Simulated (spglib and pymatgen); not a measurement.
Film: Sr2Co(ClO)2, I4/mmm (No. 139), a = b = 4.0401 Å, c = 15.2510 Å, α = β = γ = 90.00°.

Substrate: InP, F-43m (No. 216), a = b = c = 5.9039 Å, α = β = γ = 90.00°; face (001).

How well do low-index faces of Sr2Co(ClO)2 match InP (001)? Give a small common cell within about 3 % in length and 1 % in angle.

This is not unique; one that fits is lattice matching after Zur and McGill, cells up to 250 Å², about 3 % in length and 1 % in angle, strain as put on the film; geometry alone, chemistry at the interface ignored.

| film face | film meshes | substrate meshes | area (Å²) | side 1 (Å) | side 2 (Å) | angle (°) | strain 1 (%) | strain 2 (%) |
|---|---|---|---|---|---|---|---|---|
| (001) | 9 | 8 | 139.4 | 11.81 | 11.81 | 90.0 | -2.6 | -2.6 |
| (100) | none | – | – | – | – | – | – | – |
| (110) | 4 | 10 | 174.3 | 8.35 | 20.87 | 90.0 | +2.5 | -2.5 |
| (101) | none | – | – | – | – | – | – | – |

InP: Coordinates from mp-20351 of the Materials Project (computed, not measured).

The structure is the DFT-relaxed one (GGA, GGA+U or r2SCAN) of Materials Project entry mp-23130. Worked out with spglib and pymatgen to 0.01 Å.
